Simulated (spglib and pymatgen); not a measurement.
Space group Pnnm (No. 58); a = 4.479 Å, b = 4.530 Å, c = 3.038 Å, α = 90.00°, β = 90.00°, γ = 90.00°

| atom | site | symmetry | x | y | z |
|---|---|---|---|---|---|
| V | 2b | ..2/m | 0.0000 | 0.0000 | 0.5000 |
| O | 4g | ..m | 0.7903 | 0.1917 | 0.0000 |

### Question
What layers does a cut along (011) meet, and what is the surface unit cell?

### Answer
Surface mesh 4.479 Å × 5.454 Å, angle 90.0°, area 24.43 Å². The stacking repeats (up to a lateral shift) every 2.523 Å. Layers (atoms within 0.1 Å grouped), per mesh:

```json
[
 {"layer": "1", "height (Å)": "0.00", "atoms": "O2", "gap to next (Å)": "0.78"},
 {"layer": "2", "height (Å)": "0.78", "atoms": "V2", "gap to next (Å)": "0.78"},
 {"layer": "3", "height (Å)": "1.56", "atoms": "O2", "gap to next (Å)": "0.97"}
]
```

Coordinates from mp-547074 of the Materials Project (computed, not measured). Analysis: spglib and pymatgen, 0.01 Å.
